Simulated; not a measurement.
CH3BrOSn, SMILES [O](C)[Sn][Br] (connectivity only; charge and spin as stated), neutral, multiplicity 1.

The structure is a stationary point at PBE0-D3(BJ)/def2-SVP. The structure was generated by enumeration; whether it is a known compound was not checked. The def2 effective core potentials stand for the cores of Sn; spin–orbit coupling is left out. The values are those of a single conformer.

Two levels are set side by side: PBE/def2-SVPD and CAM-B3LYP/def2-SVPD. Energy differences of separate SCF runs at the same geometry; the states with an electron removed or added have multiplicity 2 and 2. Differences are taken from unrounded values.

```
quantity                            PBE
---------------------------------  ----
vertical ionisation energy (eV)    9.40
vertical electron affinity (eV)    0.80
vertical singlet–triplet gap (eV)  3.15
```

### Question
These are the PBE values. What does CAM-B3LYP give? (Estimate from the structure and the level; the computed values follow.)

### Answer

```
quantity                           CAM-B3LYP  PBE minus CAM-B3LYP
---------------------------------  ---------  -------------------
vertical ionisation energy (eV)         9.97                -0.58
vertical electron affinity (eV)         0.99                -0.20
vertical singlet–triplet gap (eV)       3.30                -0.14
```
